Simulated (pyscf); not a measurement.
PySCF, gas phase, ωB97X-D3(BJ)/def2-SVP geometries.

Problem. How much does it cost (ΔH, 298 K, ωB97M-D3(BJ)/def2-TZVP) to split H₃C–N(CH₃)–Sn(NH₂)(NH₂)–NH₂ (SMILES C[N](C)[Sn]([NH2])([NH2])[NH2]) at its N–Sn bond into H₃C–N•–CH₃ + H₂N–Sn•(NH₂)–NH₂?

Solution. N–Sn to H₃C–N•–CH₃ + H₂N–Sn•(NH₂)–NH₂: 56.6 kcal/mol. The 7 functionals that were run give +46.0 (PBE) to +61.3 kcal/mol (ωB97X-D3(BJ)). H₃C–N•–CH₃ lies 10.2 kcal/mol over its isomer H₃C–CH•–NH₂, and others may lie lower still (electronic energy, ωB97M-D3(BJ)). Other isomers of H₂N–Sn•(NH₂)–NH₂ were not searched in full and may lie lower. Elements past Kr carry the def2 core potentials, without spin-orbit coupling.
